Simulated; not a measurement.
**Lattice dynamics of InBPt2 (built on the sites of a database entry of BPt)**

Task: relax InBPt2 (built on the sites of a database entry of BPt), then find its harmonic phonons.

Method: DFT LDA, scalar-relativistic, plane waves, norm-conserving pseudopotentials.

The structure was built from a prototype and need not be the compound's stable phase.

### Step 1. The starting structure

It takes space group P-6m2 (No. 187, hexagonal). The conventional cell has a = 3.649 Å, b = 3.649 Å, c = 4.409 Å, α = 90.00°, β = 90.00°, γ = 120.00°. Nearest to B lie 6 Pt at 2.38 Å. Nearest to In lie 6 Pt at 2.38 Å. Pt has 2 Pt at 2.20 Å and 3 B at 2.38 Å and 3 In at 2.38 Å nearest. Farther neighbours are not listed.

### Step 2. Rough relaxation

The start is far from rest, so a relaxation with loose tolerances brings it close first.

input.yaml reads:

```yaml
crystal:
  lattice:
    - [3.6487, 0.0, 0.0]
    - [-1.82435, 3.15987, 0.0]
    - [0.0, 0.0, 4.4093]
  atoms:
    - { symbol: B, position: [0.3333333333, 0.6666666667, 0.25] }
    - { symbol: In, position: [0.6666666667, 0.3333333333, 0.75] }
    - { symbol: Pt, position: [0.0, 0.0, 0.0] }
    - { symbol: Pt, position: [0.0, 0.0, 0.5] }
kpoints:
  mp_grid: { grid: [6, 6, 4] }
hamiltonian:
  xc: lda
  pseudopotentials: { kind: nc }
scf:
  occupations: { method: gaussian, width: 0.1 }
output:
  forces: true
  stress: true
  eigenvalues: true
relax:
  adjacent_minimum: "off"
  f_tol: 0.05
  max_steps: 80
  cell: { stress_tol: 0.5 }
```

On the command line:

```
$ dft run input.yaml --threads 8 --pin off --max-ram 14336MiB --backend cpu --events-out ev --progress --plain --runs-dir out
```

Numbers of over 12 decimals in the logs are rounded to 6 here.

Log:

```text
The last accepted step is kept in <dir> (removed where the run ends without a failure and the disk answers)
Engine: dft, x86_64-unknown-linux-gnu
Pseudopotentials: kind: nc
Pseudopotential: B, nc, valence charge 3, recommended cutoff 1034.032677 eV (normal), B.nc.paw (PseudoDojo's, or run here from an input of PseudoDojo's: the run reads no file of this project's for it)
[...]
cell:  # Å, volume = 57.2717 Å³
    - [3.104416, 0, 0]
    - [-1.552208, 2.688503, 2.380163978569956e-17]
    - [0, 3.3212955577326824e-17, 6.861981]
  atoms:
    - { symbol: B, position: [0.333333, 0.666667, 0.250000] }
    - { symbol: In, position: [0.666667, 0.333333, 0.750000] }
    - { symbol: Pt, position: [7.945516889197648e-19, 1.5891033778395293e-18, 0.061545] }
    - { symbol: Pt, position: [-7.945516889197613e-19, -1.589103377839524e-18, 0.438455] }
[key lines of the parts left out:]
SCF converged after 4 iterations
Free energy (F): -8996.576441 eV
Fermi energy:    18.468923 eV
P = ⅓ Tr σ = 0.2818 GPa (2.818 kbar)
```

Elapsed: 24 s, on 8 threads of Intel Xeon Platinum 8488C (Sapphire Rapids), shared host; peak memory 0.74 GiB; 2.9 min of CPU time.

Relaxation path:

```tsv
step	energy less that of the first step (eV)	largest force component (eV/Å)	pressure (GPa)	volume (Å³)
1	0.0000	6.3351	106.66	50.84
2	-3.1341	0.9710	59.59	54.73
3	-4.7862	0.5424	30.26	58.23
4	-5.6163	0.5221	12.00	61.02
5	-6.0037	0.6286	2.97	62.09
6	-6.1669	0.4659	-2.50	62.49
7	-6.2041	0.1685	1.22	60.65
8	-6.2057	0.0696	0.27	60.83
9	-6.2059	0.0014	-0.01	60.86
10*	-6.4299	0.0178	4.19	60.86
11	-6.6096	0.2919	2.27	60.81
12	-7.0148	0.1185	2.58	59.70
13	-7.4239	0.4079	2.95	58.59
14	-7.7292	0.1161	3.63	57.32
15	-7.8612	0.1081	2.59	56.80
16	-7.8756	0.0665	-0.30	57.23
17	-7.8758	0.0152	0.14	57.12
18*	-7.9386	0.0231	1.65	57.12
19	-7.9486	0.0083	0.06	57.40
20	-7.9496	0.0120	0.28	57.27
21*	-7.9497	0.0120	0.28	57.27
```

Relaxation steps marked * repeat the geometry before them on a plane-wave basis chosen anew for their cell, so energy and pressure can jump there.

The run keeps the 12 symmetry operations that it works with, so distortions that break them were not tested.

```tsv
cell as run	before	after	change
a (Å)	3.649	3.104	-14.9 %
b (Å)	3.649	3.104	-14.9 %
c (Å)	4.409	6.862	+55.6 %
volume (Å³/atom)	12.71	14.32	+12.7 %
```

The atoms that moved most (Å, as changes of fractional coordinates times the final cell):

```tsv
atom	dx	dy	dz	length
Pt3	0.000	0.000	0.422	0.422
Pt4	0.000	0.000	-0.422	0.422
```

The relaxed structure:

```cif
data_structure
_symmetry_space_group_name_H-M 'P 1'
_symmetry_Int_Tables_number 1
_cell_length_a 3.1044
_cell_length_b 3.1044
_cell_length_c 6.8620
_cell_angle_alpha 90.000
_cell_angle_beta 90.000
_cell_angle_gamma 120.000
_cell_volume 57.27
loop_
_atom_site_label
_atom_site_type_symbol
_atom_site_fract_x
_atom_site_fract_y
_atom_site_fract_z
_atom_site_occupancy
B1 B 0.33333 0.66667 0.25000 1
In2 In 0.66667 0.33333 0.75000 1
Pt3 Pt 0.00000 0.00000 0.06154 1
Pt4 Pt 0.00000 0.00000 0.43846 1
```

Numbers from this step:

| Item | Value |
| --- | --- |
| pressure | 0.2818 GPa |
| volume per atom | 14.32 Å³ |
| gap on the k-mesh | 0 eV |

In this step the volume went from 12.71 to 14.32 Å³/atom.

### Step 3. Relaxation

The cell and atoms are relaxed, since residual forces and stress would shift the frequencies.

input.yaml, the sections that differ from step 2:

```yaml
crystal:
  lattice:
    - [3.1044155559, 0.0, 0.0]
    - [-1.552207778, 2.6885027353, 0.0]
    - [0.0, 0.0, 6.8619808837]
  atoms:
    - { symbol: B, position: [0.3333333333, 0.6666666667, 0.25] }
    - { symbol: In, position: [0.6666666667, 0.3333333333, 0.75] }
    - { symbol: Pt, position: [0.0, 0.0, 0.0615449644] }
    - { symbol: Pt, position: [0.0, 0.0, 0.4384550356] }
kpoints:
  mp_grid: { grid: [15, 15, 6] }
relax:
  adjacent_minimum: "off"
  f_tol: 0.005
  max_steps: 80
  cell: { stress_tol: 0.05 }
# hamiltonian, scf, output: as in step 2
```

Log:

```text
[...]
Crystal: 4 atoms, lattice volume = 57.272 Å³
Basis set: ecut = 1142.878222 eV, 5047 PW (Γ)
Bands: 32, of which v1, the nominal top of the filled ones, is band 26 counted from 1 (25 counted from 0)
Symmetry: 12 space group operations
[...]
k-points: 108 of 1350 (time reversal used)
[...]
--- Relaxed structure (5 steps of the walk, 5 accepted, 1 SCFs on fresh bases) ---
[...]
cell:  # Å, volume = 56.9342 Å³
    - [3.066463, 2.851458688611123e-11, 0]
    - [-1.533231, 2.655635, -3.304512154945445e-19]
    - [0, -8.4342481558705e-19, 6.991453]
  atoms:
    - { symbol: B, position: [0.333333, 0.666667, 0.250000] }
    - { symbol: In, position: [0.666667, 0.333333, 0.750000] }
    - { symbol: Pt, position: [0, 0, 0.062439] }
    - { symbol: Pt, position: [0, 0, 0.437561] }
[key lines of the parts left out:]
SCF converged after 5 iterations
Free energy (F): -8996.645880 eV
Fermi energy:    18.719931 eV
P = ⅓ Tr σ = 0.0032 GPa (0.032 kbar)
```

It took 31 s on 8 threads; peak memory 1.1 GiB.

Step by step:

```tsv
step	energy less that of the first step (eV)	largest force component (eV/Å)	pressure (GPa)	volume (Å³)
1	0.0000	0.1141	-0.01	57.27
2	-0.0171	0.1483	-0.12	56.82
3	-0.0192	0.0095	-0.31	57.03
4	-0.0193	0.0054	0.24	56.87
5	-0.0193	0.0002	0.00	56.93
6*	-0.0194	0.0002	0.00	56.93
```

Relaxation steps marked * repeat the geometry before them on a plane-wave basis chosen anew for their cell, so energy and pressure can jump there.

Forces are held to the 12 operations that the run works with; a distortion that breaks them can't arise in this run.

```tsv
conventional cell, symmetrised	before	after	change
a (Å)	3.104	3.066	-1.2 %
b (Å)	3.104	3.066	-1.2 %
c (Å)	6.862	6.991	+1.9 %
volume (Å³/atom)	14.32	14.23	-0.6 %
```

The relaxed structure:

```xyz
4
Lattice="3.0665 0.0000 0.0000 -1.5332 2.6556 0.0000 0.0000 0.0000 6.9915" Properties=species:S:1:pos:R:3 pbc="T T T"
B     0.0000    1.7704    1.7479
In    1.5332    0.8852    5.2436
Pt    0.0000    0.0000    0.4365
Pt    0.0000    0.0000    3.0592
```

Numbers from this step:

```yaml
pressure: 0.003195 GPa
volume_per_atom: 14.23 Å³
```

In this step the volume went from 14.32 to 14.23 Å³/atom.

### Step 4. Tight relaxation

Phonons need a cell at rest on their own settings, so the relaxation is repeated with tight tolerances on forces and stress on the k mesh and occupations of the first response run.

input.yaml, the sections that differ from step 3:

```yaml
crystal:
  lattice:
    - [3.0664627915, 0.0, 0.0]
    - [-1.5332313958, 2.6556346772, 0.0]
    - [0.0, 0.0, 6.9914528109]
  atoms:
    - { symbol: B, position: [0.3333333333, 0.6666666667, 0.25] }
    - { symbol: In, position: [0.6666666667, 0.3333333333, 0.75] }
    - { symbol: Pt, position: [0.0, 0.0, 0.062439491] }
    - { symbol: Pt, position: [0.0, 0.0, 0.437560509] }
scf:
  occupations: { method: methfessel_paxton, width: 0.2 }
relax:
  adjacent_minimum: "off"
  f_tol: 0.001
  max_steps: 60
  cell: { stress_tol: 0.01 }
# kpoints, hamiltonian, output: as in step 3
```

Log:

```text
[...]
Crystal: 4 atoms, lattice volume = 56.934 Å³
Basis set: ecut = 1142.878222 eV, 5049 PW (Γ)
Bands: 32, of which v1, the nominal top of the filled ones, is band 26 counted from 1 (25 counted from 0)
Symmetry: 12 space group operations
[...]
k-points: 108 of 1350 (time reversal used)
[...]
--- Relaxed structure (3 steps of the walk, 3 accepted, 1 SCFs on fresh bases) ---
[...]
cell:  # Å, volume = 56.9269 Å³
    - [3.065660, 2.8860037576561033e-11, 0]
    - [-1.532830, 2.654939, 0]
    - [0, 0, 6.994214]
  atoms:
    - { symbol: B, position: [0.333333, 0.666667, 0.250000] }
    - { symbol: In, position: [0.666667, 0.333333, 0.750000] }
    - { symbol: Pt, position: [0, 0, 0.062471] }
    - { symbol: Pt, position: [0, 0, 0.437529] }
[key lines of the parts left out:]
SCF converged after 7 iterations
Free energy (F): -8996.642405 eV
Fermi energy:    18.721610 eV
P = ⅓ Tr σ = 0.0035 GPa (0.035 kbar)
```

Wall time 21 s (8 threads); peak memory 1 GiB.

Little changed from the start: no atom moved by 0.005 Å and no cell edge by 0.1 %.

This step gave:

| Property | Result |
| --- | --- |
| pressure | 0.003550 GPa |

The largest force component left is 0.12 meV/Å and the pressure is 0.004 GPa, within the tolerances set. The cell now holds 14.23 Å³/atom.

### Step 5. Zone-centre response

The zone centre comes first: it holds the modes that light can see, as far as symmetry allows. No field response is asked, since the mesh shows no gap.

input.yaml, the sections that differ from step 4:

```yaml
crystal:
  lattice:
    - [3.0656599256, 0.0, 0.0]
    - [-1.5328299628, 2.6549393749, 0.0]
    - [0.0, 0.0, 6.9942139439]
  atoms:
    - { symbol: B, position: [0.3333333333, 0.6666666667, 0.25] }
    - { symbol: In, position: [0.6666666667, 0.3333333333, 0.75] }
    - { symbol: Pt, position: [0.0, 0.0, 0.0624709867] }
    - { symbol: Pt, position: [0.0, 0.0, 0.4375290133] }
output:
  eigenvalues: true
phonons:
  method: dfpt
# kpoints, hamiltonian, scf: as in step 4
# relax: removed
```

Log:

```text
[...]
Crystal: 4 atoms, lattice volume = 56.927 Å³
Basis set: ecut = 1142.878222 eV, 5049 PW (Γ), exchange–correlation on 72×72×160 points (8 copies of the dense FFT grid, shifted against one another)
Bands: 32, of which v1, the nominal top of the filled ones, is band 26 counted from 1 (25 counted from 0)
Symmetry: 12 space group operations
k-points: 368 of 1350 (irreducible under 2 space group operations, time reversal used)
[...]
SCF iter   1: F=—  HF=-9000.574563 eV  |F-HF|=—  |Δ(HF+E_count)|=         —  Δρ=1.44e-1  dr2=2.01e1  ethr=3.10e-3  ⟨swp⟩=5.8  Hψ=46132  notcnv=0
[...]
SCF iter  12: F=-8996.642405 eV  HF=-8996.642405 eV  |F-HF|=0.00e0  |Δ(HF+E_count)|=  1.82e-12  S|Δr|=    0.00e0  Δρ=4.74e-8  dr2=1.11e-12  ethr=1.00e-12  ⟨swp⟩=16.9  Hψ=83761  notcnv=0
SCF 1 converged in 12 iterations: F = -8996.642405 eV  dr2 = 1.11e-12
DFPT response loops at Γ: preconditioner auto → Kerker (q_TF=auto, 2.687 Å⁻¹) (partly filled bands, converged f_vac=0.000); β = 1.00, the filter's whole step (`scf.mixing.beta` (0.50) is not read by the response loops under this deck's `scf.mixing.preconditioner`; to damp them name `kerker` or `kerker_dos`, under which they read `scf.mixing.beta`, and type it under 1.00, their step now; both keys bind the ground state too); Broyden in place of MSR1
SCF converged after 12 iterations
[...]
Free energy (F): -8996.642405 eV
[...]
Internal energy: -8996.640948 eV  (E = F + TS)
E sigma→0 (E₀):  -8996.642041 eV
Entropy (-TS):   -0.001457 eV (-0.364 meV/atom)
Fermi energy:    18.721610 eV
[...]
--- Band table (eV; the first three rows and the last of 368) ---
  k-point 0: bands = [... 22 lower, 15.3559, 15.3559, 16.7611, 16.7611, 21.1430, 23.6788, 24.2589, 24.2589, ... 2 higher]
  k-point 1: bands = [... 22 lower, 15.3512, 15.3512, 16.7550, 16.7550, 20.7328, 24.1747, 24.3082, 24.3082, ... 2 higher]
  k-point 2: bands = [... 22 lower, 15.3408, 15.3408, 16.7436, 16.7436, 20.1146, 24.4090, 24.4090, 25.0086, ... 2 higher]
  k-point 367: bands = [... 22 lower, 16.1058, 17.0985, 17.6368, 18.4193, 19.6720, 20.8782, 22.1556, 23.3008, ... 2 higher]
--- Phonons (Γ-DFPT): 6 representative perturbations + reference, on 368 of 1350 k-points (Σ response iterations 22) ---
  k mesh reduced under 2 symmetry operations, with k and −k counted as one. Each operation leaves every solved perturbation unchanged. A smaller set is not used because it would not reduce the number of displacements times k-points to solve
  ASR residual: 1.054e-4 → 0.000e0 eV/Å²; symmetrization residual: 3.305e-6 eV/Å²
  ASR residual per site (eV/Å²): 1.73e-5 1.29e-5 1.05e-4 1.05e-4
  Γ frequencies (cm⁻¹): 0.00 0.00 0.00 74.95 74.95 83.39 83.39 170.59 202.00 425.33 477.75 477.75
  non-analytic LO–TO correction: not included (Born effective charges unavailable; polar crystals: no LO–TO splitting at Γ)
```

Elapsed: 2.5 min, on 8 threads; peak memory 6.9 GiB.

Reading the cycles: dr2 is the Hartree energy of the density residual (eV), the measure of convergence; HF is the Harris–Foulkes estimate of the energy, which meets the free energy F at convergence.

This step gave:

- sum-rule residual before enforcement: 1.05e-4 eV/Å²
- point group: -6m2
- highest optical mode at the zone centre (no LO-TO term): 477.8 cm⁻¹
- lowest optical zone-centre mode: 74.95 cm⁻¹

Patterns of degenerate modes are one choice out of their space. Modes at Γ, with each element's share of the kinetic energy:

```tsv
mode	frequency (cm⁻¹)	symmetry	B %	In %	Pt %
1	0.0	acoustic	2	22	76
2	0.0	acoustic	2	22	76
3	0.0	acoustic	2	22	76
4	75.0	E''	0	0	100
5	75.0	E''	0	0	100
6	83.4	E'	0	78	22
7	83.4	E'	0	78	22
8	170.6	A2''	1	76	24
9	202.0	A1'	0	0	100
10	425.3	A2''	97	2	1
11	477.8	E'	97	0	3
12	477.8	E'	97	0	3
```

Displacements in mode 5 (75.0 cm⁻¹), the largest set to 1:
```
B1   0.00  0.00  0.00
In2  0.00  0.00  0.00
Pt3  0.25  1.00  0.00
Pt4 -0.25 -1.00  0.00
```

Displacements in mode 12 (477.8 cm⁻¹), the largest set to 1:
```
B1   0.00  1.00  0.00
In2  0.00  0.00  0.00
Pt3  0.00 -0.03  0.00
Pt4  0.00 -0.03  0.00
```

Before it was imposed, the acoustic sum rule was missed by 1.1e-4 eV/Å². Small misses are needed for a sound result but don't prove that mesh and cutoff are converged. The lowest optical mode is real, 75.0 cm⁻¹.

[end of part 1 of 2]

[Logs are printed without paths, hosts, clocks, repeated set-up lines and the standing remarks that a program may print on its own settings, such as how far it seeks lower states.]

[Hosts, paths, dates, database ids (printed as entryN), source tags and the programs' standing remarks are cut or masked in the printed files.]
